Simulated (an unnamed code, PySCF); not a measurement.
System: BeF, charge 0, multiplicity 2. SMILES: [Be][F]
Coordinates optimised at B3LYP-D3(BJ)/def2-TZVP (unnamed code):
```
Be
F 1 1.3730
```
Charge 0, spin multiplicity 2.

Wanted: vertical ionisation energy (to the singlet state of charge +1; each state is the SCF solution reached for its spin), in eV. Correlated levels leave the core frozen unless marked. UHF or UKS for open shells. No spin-orbit coupling. No relativistic terms. CBS marks a two-point X^-3 extrapolation of the correlation energy; Hartree-Fock from the larger set.

```tsv
level	program	vertical ionisation energy (eV)
SVWN5/def2-TZVPD	unnamed code	9.12
PBE/def2-TZVPD	unnamed code	9.20
BHLYP/def2-TZVPD	unnamed code	9.24
CCSD/def2-SVPD	unnamed code	9.04
CCSD/def2-TZVPPD	unnamed code	9.08
CCSD/def2-QZVPPD	unnamed code	9.05
CCSD/CBS(def2-TZVPPD,def2-QZVPPD)	unnamed code	9.05
CCSD(T)/def2-TZVPPD	unnamed code	9.07
CCSD(T)/def2-QZVPPD	unnamed code	9.04
CCSD(T)/CBS(def2-TZVPPD,def2-QZVPPD)	unnamed code	9.05
```

For comparison, minus the highest occupied orbital energy (PySCF): 6.43 eV at MN15/def2-TZVPD, 6.22 eV at B3LYP/def2-TZVPD, 5.46 eV at M06-L/def2-TZVPD.
